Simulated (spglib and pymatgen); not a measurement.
Ca₃Pd₂: trigonal, a = 8.9403 Å, b = 8.9403 Å, c = 16.9115 Å, α = 90.00°, β = 90.00°, γ = 120.00°.

### Question
Compute d for (2 -1 1) and (133) and their interplanar angle.

### Answer
d(2 -1 1) = 4.322 Å, d(133) = 2.007 Å, angle between normals 72.1°; both lie in the zone [-6 -5 7].

### Question
Compute d for (0 -1 2) and (101) and their interplanar angle.

### Answer
d(0 -1 2) = 5.710 Å, d(101) = 7.040 Å, angle between normals 93.1°; both lie in the zone [-1 2 1].

### Question
Compute d for (0 3 -2) and (-1 2 -1) and their interplanar angle.

### Answer
d(0 3 -2) = 2.468 Å, d(-1 2 -1) = 4.322 Å, angle between normals 28.9°; both lie in the zone [123].

The structure is the DFT-relaxed one (GGA, GGA+U or r2SCAN) of Materials Project entry mp-1104661. Worked out with spglib and pymatgen to 0.01 Å.
